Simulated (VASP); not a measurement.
**MnAs: how cutoff and mesh change the relaxed cell**

How far does the relaxed cell of MnAs depend on cutoff and k mesh? The starting structure is a cell with measured lattice constants from the literature and the atomic positions of a computed structure of the Materials Project. The first relaxation on each setting starts from this cell expanded by 3 % in volume.

Program: VASP 6.6.1. Level of theory: Kohn-Sham DFT with plane waves and PAW; PBEsol. Results are calculated unless marked as measured.

### 1. The structure

The structure is hexagonal, space group P6_3/mmc (No. 194). The conventional cell has a = 3.719 Å, b = 3.719 Å, c = 5.705 Å, α = 90.00°, β = 90.00°, γ = 120.00°. As has 6 Mn at 2.58 Å nearest. Mn has 6 As at 2.58 Å and 2 Mn at 2.85 Å nearest. Farther neighbours are not listed.

Coordinates:

```
As Mn
1.0
     3.71900    0.00000    0.00000
    -1.85950    3.22075    0.00000
     0.00000    0.00000    5.70540
As Mn
2 2
Cartesian
  0.0000 2.1472 1.4264
  1.8595 1.0736 4.2790
  0.0000 0.0000 2.8527
  0.0000 0.0000 0.0000
```

### 2. Reference relaxation

This run starts from the cell of an earlier relaxation, which isn't shown; the restart sets up the plane waves anew.

Contents of INCAR:

```
SYSTEM = MnAs
PREC = Accurate
ENCUT = 450
EDIFF = 1E-06
NELM = 100
ISMEAR = 1
SIGMA = 0.15
LREAL = .FALSE.
ALGO = Normal
GGA = PS
NBANDS = 31
ISPIN = 2
MAGMOM = 0 0 4 4
LASPH = .TRUE.
LMAXMIX = 4
LORBIT = 11
LWAVE = .FALSE.
LCHARG = .FALSE.
KPAR = 8
IBRION = 2
NSW = 50
ISIF = 3
EDIFFG = -0.006
```

Contents of POSCAR:

```
MnAs
1.0
    3.5817256198      0.0000000000      0.0000000000
   -1.7908628099      3.1018653761      0.0000000000
    0.0000000000      0.0000000000      5.3402057866
As Mn
2 2
Direct
    0.3333333333      0.6666666667      0.2500000000
    0.6666666667      0.3333333333      0.7500000000
    0.0000000000      0.0000000000      0.5000000000
    0.0000000000      0.0000000000      0.0000000000
```

Contents of KPOINTS:

```
Automatic mesh
0
Gamma
12 12 6
0 0 0
```

PAW data sets: As and Mn_pv (PBE family, release 64).

Command:

```sh
> mpirun -np 8 vasp_std
```

What it wrote:

```text
[banner, memory and clock lines left out]
running    8 mpi-ranks, on    1 nodes
 distrk:  each k-point on    1 cores,    8 groups
 distr:  one band on    1 cores,    1 groups

 POSCAR found type information on POSCAR AsMn
 POSCAR found :  2 types and       4 ions
|                                                                             |
|           W    W    AA    RRRRR   N    N  II  N    N   GGGG   !!!           |
|           W    W   A  A   R    R  NN   N  II  NN   N  G    G  !!!           |
|           W    W  A    A  R    R  N N  N  II  N N  N  G       !!!           |
|           W WW W  AAAAAA  RRRRR   N  N N  II  N  N N  G  GGG   !            |
|           WW  WW  A    A  R   R   N   NN  II  N   NN  G    G                |
|           W    W  A    A  R    R  N    N  II  N    N   GGGG   !!!           |
|                                                                             |
|     For optimal performance we recommend to set                             |
|       NCORE = 2 up to number-of-cores-per-socket                            |
|     NCORE specifies how many cores store one orbital (NPAR=cpu/NCORE).      |
|     This setting can greatly improve the performance of VASP for DFT.       |
|     The default, NCORE=1 might be grossly inefficient on modern             |
|     multi-core architectures or massively parallel machines. Do your        |
|     Unfortunately you need to use the default for GW and RPA                |
|     calculations (for HF NCORE is supported but not extensively tested      |
|     yet).                                                                   |
|                                                                             |

|                                                                             |
|               ----> ADVICE to this user running VASP <----                  |
|                                                                             |
|     You enforced a specific xc type in the INCAR file but a different       |
|     [... a line on the potential file left out ...]
|     I HOPE YOU KNOW WHAT YOU ARE DOING!                                     |
|                                                                             |

 LDA part: xc-table for (Slater+PW92), standard interpolation
 POSCAR, INCAR and KPOINTS ok, starting setup
 FFT: planning ... GRIDC
 FFT: planning ... GRID_SOFT
 FFT: planning ... GRID
 WAVECAR not read
 entering main loop
       N       E                     dE             d eps       ncg     rms          rms(c)
DAV:   1     0.338499823576E+03    0.33850E+03   -0.17867E+04  9784   0.117E+03
DAV:   2    -0.134261540713E+02   -0.35193E+03   -0.33358E+03  9543   0.359E+02
DAV:   3    -0.326539547196E+02   -0.19228E+02   -0.18863E+02 11157   0.926E+01
DAV:   4    -0.329339197702E+02   -0.27997E+00   -0.27932E+00 10173   0.112E+01
DAV:   5    -0.329373868386E+02   -0.34671E-02   -0.34670E-02 10999   0.132E+00    0.219E+01
DAV:   6    -0.333276702485E+02   -0.39028E+00   -0.20626E+01 10348   0.515E+01    0.187E+01
DAV:   7    -0.306063265047E+02    0.27213E+01   -0.10254E+01 10376   0.360E+01    0.586E+00
DAV:   8    -0.305406066129E+02    0.65720E-01   -0.47273E-01 10355   0.467E+00    0.235E+00
DAV:   9    -0.305275326089E+02    0.13074E-01   -0.50278E-02 10852   0.186E+00    0.908E-01
DAV:  10    -0.305276719281E+02   -0.13932E-03   -0.54352E-03 10104   0.562E-01    0.336E-01
DAV:  11    -0.305280519732E+02   -0.38005E-03   -0.50926E-04 10475   0.135E-01    0.123E-01
DAV:  12    -0.305280266064E+02    0.25367E-04   -0.22256E-04 10097   0.107E-01    0.424E-02
DAV:  13    -0.305280332412E+02   -0.66348E-05   -0.24684E-05 10587   0.350E-02    0.162E-02
DAV:  14    -0.305280332649E+02   -0.23673E-07   -0.74297E-07  6491   0.668E-03
   1 F= -.30528033E+02 E0= -.30527797E+02  d E =-.305280E+02  mag=     4.9756
 curvature:   0.00 expect dE= 0.000E+00 dE for cont linesearch  0.000E+00
 trial: gam= 0.00000 g(F)=  0.770E-50 g(S)=  0.405E-03 ort = 0.000E+00 (trialstep = 0.100E+01)
 search vector abs. value=  0.405E-03
 bond charge predicted
       N       E                     dE             d eps       ncg     rms          rms(c)
DAV:   1    -0.305395916286E+02   -0.11558E-01   -0.11074E-01 10334   0.370E+00    0.105E+00
DAV:   2    -0.305416598915E+02   -0.20683E-02   -0.83922E-02 10502   0.343E+00    0.118E+00
DAV:   3    -0.305285065346E+02    0.13153E-01   -0.22093E-02 10474   0.183E+00    0.162E-01
DAV:   4    -0.305283090591E+02    0.19748E-03   -0.78000E-04  9879   0.124E-01    0.997E-02
DAV:   5    -0.305282060402E+02    0.10302E-03   -0.31169E-04 10915   0.148E-01    0.319E-02
DAV:   6    -0.305282069168E+02   -0.87659E-06   -0.12513E-05  9998   0.275E-02    0.151E-02
DAV:   7    -0.305282052695E+02    0.16473E-05   -0.12180E-06  8538   0.734E-03    0.611E-03
DAV:   8    -0.305282049683E+02    0.30125E-06   -0.15833E-07  4957   0.325E-03
   2 F= -.30528205E+02 E0= -.30528042E+02  d E =-.171703E-03  mag=     4.9316
 trial-energy change:   -0.000172  1 .order   -0.000154   -0.000405    0.000097
 step:   0.8357(harm=  0.8069)  dis= 0.00000  next Energy=   -30.528213 (dE=-0.180E-03)
 bond charge predicted
       N       E                     dE             d eps       ncg     rms          rms(c)
DAV:   1    -0.305285212005E+02   -0.31593E-03   -0.29660E-03 10306   0.608E-01    0.173E-01
DAV:   2    -0.305285764791E+02   -0.55279E-04   -0.22675E-03 10523   0.569E-01    0.196E-01
DAV:   3    -0.305282158933E+02    0.36059E-03   -0.59485E-04 10467   0.300E-01    0.261E-02
DAV:   4    -0.305282120304E+02    0.38629E-05   -0.21375E-05  9837   0.210E-02    0.165E-02
DAV:   5    -0.305282099281E+02    0.21024E-05   -0.86544E-06 10845   0.242E-02    0.526E-03
DAV:   6    -0.305282099277E+02    0.37289E-09   -0.30823E-07  4901   0.403E-03
   3 F= -.30528210E+02 E0= -.30528033E+02  d E =-.176663E-03  mag=     4.9386
 curvature:  -0.39 expect dE=-0.466E-07 dE for cont linesearch -0.369E-07
 trial: gam=-0.01490 g(F)=  0.585E-49 g(S)=  0.118E-06 ort = 0.616E-05 (trialstep = 0.967E+00)
 search vector abs. value=  0.246E-07
 reached required accuracy - stopping structural energy minimisation
```

The job ended after 39 s (8 MPI ranks of Intel Xeon 6975P-C (Granite Rapids), shared host; peak memory 2.6 GiB; 5 min of CPU time).

Lines that name or quote the potential files are left out of all logs, and their timing lines are given in words.

OUTCAR, selected parts (step 2):

```text
ion  position               nearest neighbor table
   1  0.333  0.667  0.250-   3 2.46   4 2.46   3 2.46   4 2.46   3 2.46   4 2.46
   2  0.667  0.333  0.750-   3 2.46   4 2.46   3 2.46   4 2.46   3 2.46   4 2.46
   3  0.000  0.000  0.500-   1 2.46   2 2.46   1 2.46   2 2.46   2 2.46   1 2.46   4 2.67   4 2.67

  LATTYP: Found a hexagonal cell.
 ALAT       =     3.5817256198
 C/A-ratio  =     1.4909589269

 Subroutine GETGRP returns: Found 24 space group operations
 (whereof 12 operations were pure point group operations)

The static configuration has the point symmetry D_3d.
 The point group associated with its full space group is D_6h.

 Found     76 irreducible k-points:

   k-points           NKPTS =     76   k-points in BZ     NKDIM =     76   number of bands    NBANDS=     31

   dimension x,y,z NGX =    28 NGY =   28 NGZ =   40
   dimension x,y,z NGXF=    56 NGYF=   56 NGZF=   80

   ENCUT  =  450.0 eV  33.07 Ry    5.75 a.u.   6.20  6.20  9.24*2*pi/ulx,y,z

   NELECT =      36.0000    total number of electrons

 k-points in reciprocal lattice and weights: Automatic mesh
   0.00000000  0.00000000  0.00000000       0.001
   0.08333333  0.00000000  0.00000000       0.007
   0.16666667  0.00000000  0.00000000       0.007
   0.25000000  0.00000000  0.00000000       0.007
   0.33333333  0.00000000  0.00000000       0.007
   0.41666667 -0.00000000  0.00000000       0.007
   0.50000000  0.00000000  0.00000000       0.003
   0.08333333  0.08333333  0.00000000       0.007
   0.16666667  0.08333333  0.00000000       0.014
[...]
0.33333333  0.25000000  0.50000000       0.014
   0.33333333  0.33333333  0.50000000       0.002

 average (electrostatic) potential at core
       1 -46.5848       2 -46.5848       3 -66.4624       4 -66.4624

 E-fermi :   8.1234

 spin component 1
 k-point     1 :       0.0000    0.0000    0.0000
  band No.  band energies     occupation
    ...
     14       5.2708      1.00000
     15       5.6468      1.00000
     16       5.6468      1.00000
     17       6.8102      1.00000
     18       6.8102      1.00000
     19       8.5664     -0.00012
     20       8.8456     -0.00000
     21       8.8456     -0.00000
     22      10.2309     -0.00000
     23      11.8007      0.00000
    ...

 k-point     2 :       0.0833    0.0000    0.0000
  band No.  band energies     occupation
    ...
     14       5.2166      1.00000
     15       5.5356      1.00000
     16       5.6872      1.00000
     17       6.7698      1.00000
     18       6.8069      1.00000
     19       8.3556     -0.02545
     20       8.5390     -0.00032
     21       8.7143     -0.00000
     22      10.3777     -0.00000
     23      10.9499     -0.00000
    ...

 k-point     3 :       0.1667    0.0000    0.0000
  band No.  band energies     occupation
    ...
     15       5.2517      1.00000
     16       5.8009      1.00000
     17       6.6853      1.00000
     18       6.7980      1.00000
     19       7.4876      1.00000
     20       8.3215     -0.03422
     21       8.4456     -0.00481
     22      10.1208     -0.00000
     23      10.6672     -0.00000
     24      11.7370      0.00000
    ...

 k-point     4 :       0.2500    0.0000    0.0000
  band No.  band energies     occupation
    ...
     16       5.9652      1.00000
     17       6.6006      1.00000
     18       6.7860      1.00000
     19       6.8949      1.00000
     20       7.7426      1.00097
     21       8.2411      0.01396
     22       9.3618     -0.00000
     23      10.7579     -0.00000
     24      11.8663      0.00000
     25      13.3912      0.00000
    ...

 k-point     5 :       0.3333    0.0000    0.0000
  band No.  band energies     occupation
    ...
     17       6.5315      1.00000
     18       6.5791      1.00000
     19       6.7747      1.00000
     20       7.1015      1.00000
     21       7.8465      1.01274
     22       8.7907     -0.00000
     23      10.4881     -0.00000
     24      12.0454      0.00000
     25      13.2905      0.00000
     26      14.5293      0.00000
    ...

 k-point     6 :       0.4167   -0.0000    0.0000
  band No.  band energies     occupation
    ...
     17       6.3881      1.00000
     18       6.4840      1.00000
     19       6.4913      1.00000
     20       6.7673      1.00000
     21       7.2945      1.00000
     22       8.4899     -0.00149
     23      10.1771     -0.00000
     24      12.1834      0.00000
     25      13.2995      0.00000
     26      13.8718      0.00000
    ...

  Total       -0.0021658     -0.0021658     -0.0006403     -0.0000000     -0.0000000      0.0000000
  in kB       -0.0586735     -0.0586735     -0.0173451     -0.0000000     -0.0000000      0.0000000
  external PRESSURE =      -0.0448974 kB  Pullay stress =       0.0000000 kB

  energy-cutoff  :      450.00
  volume of cell :       59.14
      direct lattice vectors                 reciprocal lattice vectors
     3.578083292  0.000000000  0.000000000     0.279479240  0.161357415  0.000000000
    -1.789041646  3.098711028  0.000000000     0.000000000  0.322714829  0.000000000
    -0.000000000  0.000000000  5.334010436     0.000000000  0.000000000  0.187476199

 POSITION                                       TOTAL-FORCE (eV/Angst)
 -----------------------------------------------------------------------------------
     -0.00000      2.06581      1.33350        -0.000000      0.000000      0.000000
      1.78904      1.03290      4.00051        -0.000000     -0.000000      0.000000
     -0.00000      0.00000      2.66701         0.000000     -0.000000      0.000000
      0.00000      0.00000      0.00000         0.000000     -0.000000      0.000000
 -----------------------------------------------------------------------------------
    total drift:                               -0.000000      0.000000     -0.000000

  FREE ENERGIE OF THE ION-ELECTRON SYSTEM (eV)
  ---------------------------------------------------
  free  energy   TOTEN  =       -30.5282099277 eV

  energy  without entropy=      -30.5276787378  energy(sigma->0) =      -30.52803286

 reached required accuracy - stopping structural energy minimisation

 total charge
# of ion       s       p       d       tot
------------------------------------------
    1        1.211   1.562   0.078   2.851
    2        1.211   1.562   0.078   2.851
    3        0.313   6.308   5.194  11.815
    4        0.313   6.308   5.194  11.815
--------------------------------------------------
tot          3.049  15.738  10.545  29.332

 magnetization (x)
# of ion       s       p       d       tot
------------------------------------------
    1       -0.003  -0.095   0.007  -0.092
    2       -0.003  -0.095   0.007  -0.092
    3        0.026   0.024   2.462   2.512
    4        0.026   0.024   2.462   2.512
--------------------------------------------------
tot          0.046  -0.143   4.938   4.841

[... 6 further parts left out ...]
```

CONTCAR:

```
MnAs
   1.00000000000000
     3.5780832924453034    0.0000000000000000    0.0000000000000000
    -1.7890416462226517    3.0987110280820325    0.0000000000000000
    -0.0000000000000000    0.0000000000000000    5.3340104361665652
  As              Mn
     2     2
Direct
     0.3333333332999970    0.6666666667000030    0.2500000000000000
     0.6666666667000030    0.3333333332999970    0.7500000000000000
     0.0000000000000000    0.0000000000000000    0.5000000000000000
     0.0000000000000000    0.0000000000000000    0.0000000000000000
```

The PAW data sets were made with PBE, which is usual practice but a small mismatch for other functionals. The run keeps the 24 symmetry operations of its start, so it cannot find a distortion of lower symmetry.

The reference relaxation ends at 14.785 Å³ an atom.

### 3. Relaxation with a cutoff of 270 eV

Against step 2 the input has ENCUT = 270. This run starts from the cell of an earlier relaxation, which isn't shown; the restart sets up the plane waves anew.

INCAR, as its differences from that of step 2:

```diff
@@ -2,3 +2,3 @@
 PREC = Accurate
-ENCUT = 450
+ENCUT = 270
 EDIFF = 1E-06
```

Contents of POSCAR:

```
MnAs
1.0
    3.5771790665      0.0000000000      0.0000000000
   -1.7885895333      3.0979279454      0.0000000000
    0.0000000000      0.0000000000      5.3393513177
As Mn
2 2
Direct
    0.3333333333      0.6666666667      0.2500000000
    0.6666666667      0.3333333333      0.7500000000
    0.0000000000      0.0000000000      0.5000000000
    0.0000000000      0.0000000000      0.0000000000
```

KPOINTS is that of step 2.

Command:

```sh
> mpirun -np 8 vasp_std
```

What it wrote:

```text
[banner, memory and clock lines left out]
running    8 mpi-ranks, on    1 nodes
[...]
[... a notice as in an earlier step ...]

 [... a notice as in an earlier step ...]

 LDA part: xc-table for (Slater+PW92), standard interpolation
 POSCAR, INCAR and KPOINTS ok, starting setup
[...]
entering main loop
       N       E                     dE             d eps       ncg     rms          rms(c)
DAV:   1     0.247689234709E+03    0.24769E+03   -0.13797E+04 10544   0.834E+02
DAV:   2    -0.199718211250E+02   -0.26766E+03   -0.25406E+03  9858   0.283E+02
DAV:   3    -0.327728226402E+02   -0.12801E+02   -0.12622E+02 11206   0.706E+01
DAV:   4    -0.329091141987E+02   -0.13629E+00   -0.13622E+00  9935   0.734E+00
[...]
DAV:  13    -0.304953742020E+02   -0.24837E-05   -0.25922E-05 10523   0.335E-02    0.151E-02
DAV:  14    -0.304953756551E+02   -0.14531E-05   -0.73112E-07  6513   0.574E-03    0.644E-03
DAV:  15    -0.304953760299E+02   -0.37474E-06   -0.46823E-07  5216   0.411E-03
   1 F= -.30495376E+02 E0= -.30495187E+02  d E =-.304954E+02  mag=     4.9387
[... from here on, the cycles between the ionic steps are left out ...]
   2 F= -.30500604E+02 E0= -.30500415E+02  d E =-.522835E-02  mag=     4.3584
   3 F= -.30514431E+02 E0= -.30514665E+02  d E =-.190549E-01  mag=     4.6439
   4 F= -.30514426E+02 E0= -.30514669E+02  d E =-.190502E-01  mag=     4.6501
   5 F= -.30514458E+02 E0= -.30514685E+02  d E =-.322225E-04  mag=     4.6489
   6 F= -.30514466E+02 E0= -.30514674E+02  d E =-.400507E-04  mag=     4.6476
   7 F= -.30514465E+02 E0= -.30514658E+02  d E =0.145367E-05  mag=     4.6372
   8 F= -.30514470E+02 E0= -.30514672E+02  d E =-.395241E-05  mag=     4.6429
[...]
reached required accuracy - stopping structural energy minimisation
```

Elapsed: 43 s, on 8 MPI ranks; peak memory 1.7 GiB; 5.6 min of CPU time.

Parts of OUTCAR (step 3):

```text
  Total        0.0025423      0.0025423     -0.0100222     -0.0000000      0.0000000      0.0000000
  in kB        0.0707529      0.0707529     -0.2789202     -0.0000000      0.0000000      0.0000000
  external PRESSURE =      -0.0458048 kB  Pullay stress =       0.0000000 kB

 POSITION                                       TOTAL-FORCE (eV/Angst)
 -----------------------------------------------------------------------------------
     -0.00000      2.04558      1.32388         0.000000     -0.000000      0.000000
      1.77152      1.02279      3.97164        -0.000000     -0.000000      0.000000
     -0.00000      0.00000      2.64776        -0.000000      0.000000      0.000000
      0.00000      0.00000     -0.00000        -0.000000      0.000000      0.000000
 -----------------------------------------------------------------------------------
    total drift:                                0.000000     -0.000000      0.000000

  FREE ENERGIE OF THE ION-ELECTRON SYSTEM (eV)
  ---------------------------------------------------
  free  energy   TOTEN  =       -30.5144702097 eV

  energy  without entropy=      -30.5150765162  energy(sigma->0) =      -30.51467231

 magnetization (x)
# of ion       s       p       d       tot
------------------------------------------
    1       -0.005  -0.088   0.006  -0.087
    2       -0.005  -0.088   0.006  -0.087
    3        0.025   0.023   2.319   2.367
    4        0.025   0.023   2.319   2.367
--------------------------------------------------
tot          0.041  -0.130   4.650   4.561

[... 2 parts as in an earlier step ...]

[... 2 further parts left out ...]
[key lines of the parts left out:]
E-fermi :   8.4318
```

With a cutoff of 270 eV the cell ends at 14.392 Å³ an atom, -2.66 % from the reference, and since the restart alone still moved it by -2.7 % it may not have settled.

[end of part 1 of 2]

[Lines on the potential files, build, host, timing and source positions are cut from VASP's logs without a mark.]

[Logs are printed without paths, hosts, clocks, repeated set-up lines and the standing remarks that a program may print on its own settings, such as how far it seeks lower states.]

[Hosts, paths, dates, database ids (printed as entryN), source tags and the programs' standing remarks are cut or masked in the printed files.]
